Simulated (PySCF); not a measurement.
Gas-phase reaction: 2 SiO2 + 2 CO ⇌ Si2O2 + 2 CO2

Energies from PySCF, thermal terms from the rigid-rotor harmonic-oscillator model, ideal gas at 1 bar. † marks an energy on the PBE0/def2-TZVP geometry and frequencies; other levels use their own. All species are closed-shell singlets. Si2O2: computed as isolated molecules; such fragments, hydroxides, amides, oligomers or adducts are transient or little studied in the gas.

HF/def2-TZVP† gives ΔH°(298 K) = -483 kJ.

Q: What do BLYP/def2-TZVP†, PBE0/def2-TZVP, PBE0/def2-QZVP† give?

A: BLYP/def2-TZVP†: -413 kJ; PBE0/def2-TZVP: -522 kJ; PBE0/def2-QZVP†: -518 kJ. For scale, ΔH°(298 K) is -483 kJ at this level, -473 kJ at ωB97M-V/def2-TZVP†, and runs from -596 to -233 kJ over the 20 levels computed.
